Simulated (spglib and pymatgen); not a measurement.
## CeNiPt: a form to analyse

```
CELL_PARAMETERS angstrom
      6.97696     0.00000     0.00000
      0.00000     4.20065     0.00000
      0.00000     0.00000     7.74945
ATOMIC_POSITIONS crystal
  Ce 0.99973 0.25000 0.71188
  Ce 0.00027 0.75000 0.28812
  Ce 0.50027 0.75000 0.21188
  Ce 0.49973 0.25000 0.78812
  Ni 0.18886 0.25000 0.09192
  Ni 0.81114 0.75000 0.90808
  Ni 0.31114 0.75000 0.59192
  Ni 0.68886 0.25000 0.40808
  Pt 0.27974 0.25000 0.41030
  Pt 0.72026 0.75000 0.58970
  Pt 0.22026 0.75000 0.91030
  Pt 0.77974 0.25000 0.08970
```

Question: Compute the reciprocal basis b1, b2, b3 (a_i·b_j = 2π δ_ij).

Answer: rows in 1/Å:
```
0.9006  0.0000  0.0000
0.0000  1.4958  0.0000
0.0000  0.0000  0.8108
```

Zone volume 1.092 Å⁻³.

Question: Reduce the Γ-centred 4×6×4 Monkhorst–Pack mesh by symmetry and time reversal: how many points are left?

Answer: 36 of 96.

Coordinates from mp-1103296 of the Materials Project (computed, not measured). Worked out with spglib and pymatgen to 0.01 Å.
